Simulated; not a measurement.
Unnamed-code run on Na2S (Imm2, 3 atoms in the cell): self-consistent single point.

Level of theory: PBE (plane waves, PAW; the unnamed code).

The change in words: 1 x 1 x 1 supercell, one Na atom moved by 0.02 angstrom along z. Reference geometry:
```xyz
3
Lattice="0.0000 3.2602 3.2602 3.2602 0.0000 3.2602 3.2602 3.2602 0.0000" Properties=species:S:1:pos:R:3 pbc="T T T"
Na     1.6301     1.6301     1.6301
Na     4.8903     4.8903     4.8903
S      0.0000     0.0000     0.0000
```

Reference input (self-consistent single point, DFT, PBE, plane waves, default PAW files): basis.ecutwfc = 420 eV; kpoints.mp_grid.grid = 7 7 7; hamiltonian.xc = pbe; hamiltonian.pseudopotentials = {kind: paw} (the program's default PAW files); scf.occupations.method = fermi_dirac; scf.occupations.width = 0.02 eV. This run's input differs from it in these lines:

```diff
@@ -8,3 +8,3 @@
     - { symbol: Na, position: [0.250000, 0.250000, 0.250000] }
-    - { symbol: Na, position: [0.750000, 0.750000, 0.750000] }
+    - { symbol: Na, position: [0.753067, 0.753067, 0.746933] }
     - { symbol: S, position: [0.000000, 0.000000, 0.000000] }
```

The program printed (abridged):

```
SCF iter   1: F=—  HF=-3878.140470 eV  |F-HF|=—  |Δ(HF+E_count)|=         —  Δρ=3.39e-4  dr2=1.14e-4  ethr=1.77e-3  ⟨swp⟩=6.0  Hψ=4935  notcnv=0
all-band conjugate gradients solve this SCF's bands
preconditioner: auto → none
SCF iter   2: F=—  HF=-3878.139710 eV  |F-HF|=—  |Δ(HF+E_count)|=   7.61e-4  Δρ=6.29e-4  dr2=6.36e-4  ethr=4.76e-7  ⟨swp⟩=3.0  Hψ=2564  notcnv=0
   [... lines left out ...]
SCF iter   5: F=—  HF=-3878.139490 eV  |F-HF|=—  |Δ(HF+E_count)|=   5.71e-5  Δρ=1.33e-4  dr2=2.55e-5  ethr=3.55e-8  ⟨swp⟩=3.2  Hψ=1870  notcnv=0
SCF iter   6: F=—  HF=-3878.139484 eV  |F-HF|=—  |Δ(HF+E_count)|=   6.08e-6  Δρ=6.65e-5  dr2=6.06e-6  ethr=3.55e-8  ⟨swp⟩=2.0  Hψ=1272  notcnv=0
SCF iter   7: F=—  HF=-3878.139482 eV  |F-HF|=—  |Δ(HF+E_count)|=   1.82e-6  Δρ=1.46e-5  dr2=3.05e-7  ethr=2.52e-8  ⟨swp⟩=2.0  Hψ=1236  notcnv=0
SCF iter   8: F=-3878.139482 eV  HF=-3878.139482 eV  |F-HF|=1.73e-8  |Δ(HF+E_count)|=   8.64e-8  Δρ=3.90e-6  dr2=2.24e-8  ethr=4.17e-10  ⟨swp⟩=2.6  Hψ=3328  notcnv=0
SCF 1 converged in 8 iterations: F = -3878.139482 eV  dr2 = 2.24e-8
Free energy (F): -3878.139482 eV
Internal energy: -3878.139482 eV  (E = F + TS)
E sigma→0 (E₀):  -3878.139482 eV
Fermi energy:    3.375724 eV
--- Forces (eV/Å), atoms counted from 1 ---
  atom   1  Na    -0.00000000     0.00000000     0.01545077
  atom   2  Na     0.00000000    -0.00000000    -0.04488605
  atom   3  S     -0.00000000    -0.00000000     0.02943453
--- Stress (GPa, compression-positive) ---
        0.646593       0.067460       0.000000
        0.067460       0.646593       0.000000
       -0.000000       0.000000       0.647002
  P = ⅓ Tr σ = 0.6467 GPa (6.467 kbar)
  The stress holds the Pulay correction. Without it, at fixed plane waves, as pw.x and ABINIT print it: P = 0.6435 GPa
```

The run converged in 8 iterations. Against the reference run the free energy is nearly the same (within 1 meV/atom), the pressure hardly changes (0.64 to 0.65 GPa), the largest force goes from 0.000 to 0.045 eV/Å and the gap on the mesh moves little (2.519 to 2.512 eV).

The starting cell has typed, rounded lattice constants, without a prior relaxation at this level. Its lattice was rescaled by up to half a per cent. For this run, on top of that: 1 x 1 x 1 supercell, one Na atom moved by 0.02 angstrom along z. The unnamed code's pressure includes its estimate of the finite-basis (Pulay) stress.

Keys are those of the unnamed code.
